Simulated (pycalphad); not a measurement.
Computed with pycalphad from the COST 507 light-alloy database (1999), at 1 atm. The data set is of 1999 and partly superseded. Kinetics are ignored, which matters at the lower temperatures.

# Zn-1.83Cu (at.%): equilibrium cooling sequence

| T (K) | phases above | phases below |
|---|---|---|
| 700.2 | LIQUID | HCP_A3 + LIQUID |
| 694.5 | HCP_A3 + LIQUID | HCP_ZN + LIQUID |
| 694.4 | HCP_ZN + LIQUID | HCP_ZN |
| 685.0 | HCP_ZN | HCP_A3 + HCP_ZN |

Changes were sought between steps of 25 K, so a narrower field can be missed.

HCP_A3 is hcp; HCP_ZN is hcp (Zn). In Cu-Zn the hcp model also describes the ε phase near CuZn₄.
